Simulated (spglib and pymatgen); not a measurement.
The cell below is in an arbitrary setting: basis, origin, orientation and order of atoms are not standard.

```
CELL_PARAMETERS angstrom
     11.16977    -8.82099     1.14337
     13.56500    -4.19468     1.50879
      0.88093     2.36075     1.65588
ATOMIC_POSITIONS crystal
  B  0.27497 0.18766 0.68548
  B  0.21492 0.52100 0.95876
  B  0.60830 0.85433 0.68548
  B  0.10830 0.85433 0.18548
  B  0.04825 0.18766 0.45876
  B  0.50169 0.18766 0.91220
  B  0.44164 0.52100 0.18548
  B  0.66836 0.52100 0.41220
  W  0.88939 0.18766 0.29990
  W  0.66055 0.18766 0.07106
  W  0.82722 0.52100 0.57106
  W  0.05606 0.52100 0.79990
```

Question: Determine the space group and list the independent atoms.

Answer: Hexagonal, point group 6/mmm, Pearson symbol hP12; the primitive cell holds 12 atoms. Sites, in one of the equivalent choices of origin:

Space group P6₃/mmc (No. 194); a = b = 3.015 Å, c = 13.957 Å, α = β = 90.00°, γ = 120.00°

| atom | site | symmetry | x | y | z |
|---|---|---|---|---|---|
| B | 4f | 3m. | 0.6667 | 0.3333 | 0.0233 |
| B | 2b | -6m2 | 0.0000 | 0.0000 | 0.2500 |
| B | 2d | -6m2 | 0.6667 | 0.3333 | 0.2500 |
| W | 4f | 3m. | 0.3333 | 0.6667 | 0.1356 |

Coordinates from mp-569803 of the Materials Project (computed, not measured). By spglib and pymatgen, symprec 0.01 Å.
